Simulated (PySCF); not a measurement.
Gas-phase reaction: 2 (CH₃)₂S + 4 C₃H₇ (i-propyl) = S₂ + 4 C₄H₁₀ (isobutane)

Method: PySCF energies plus ideal-gas RRHO corrections (1 bar). † marks an energy on the PBE0/def2-TZVP geometry and frequencies; other levels use their own. CCSD(T) freezes the core. 6-31G* has spherical d functions here. Open shells (unrestricted): C₃H₇ (i-propyl) (multiplicity 2), S₂ (multiplicity 3); the rest are closed-shell singlets. B3LYP is the form with VWN-RPA correlation. CCSD(T) isn't extrapolated to the basis-set limit. The harmonic model lacks anharmonicity and excited electronic states, which grow with temperature; levels with a mode under 35 cm⁻¹ are left out. Internal rotation in (CH₃)₂S, C₃H₇ (i-propyl), C₄H₁₀ (isobutane) is treated as a harmonic vibration of one conformer, which makes the entropy rough.

ΔH° and ΔS° at 298 K: B3LYP/6-31G* -631 kJ, -340 J/K; B3LYP/def2-TZVP† -607 kJ, -342 J/K; CCSD(T)/def2-SVP† -721 kJ, -342 J/K.

### Question
With the heat capacities included, give log10 K (1 bar) at 1000, 1200, 1400, 1600, 2500 K from B3LYP/6-31G*, B3LYP/def2-TZVP†, CCSD(T)/def2-SVP†.

### Answer
```json
[
 {"T (K)": "1000", "B3LYP/6-31G*": "14.6", "B3LYP/def2-TZVP†": "13.2", "CCSD(T)/def2-SVP†": "19.2"},
 {"T (K)": "1200", "B3LYP/6-31G*": "9.1", "B3LYP/def2-TZVP†": "7.9", "CCSD(T)/def2-SVP†": "12.9"},
 {"T (K)": "1400", "B3LYP/6-31G*": "5.1", "B3LYP/def2-TZVP†": "4.1", "CCSD(T)/def2-SVP†": "8.3"},
 {"T (K)": "1600", "B3LYP/6-31G*": "2.2", "B3LYP/def2-TZVP†": "1.2", "CCSD(T)/def2-SVP†": "5.0"},
 {"T (K)": "2500", "B3LYP/6-31G*": "-5.2", "B3LYP/def2-TZVP†": "-5.9", "CCSD(T)/def2-SVP†": "-3.5"}
]
```
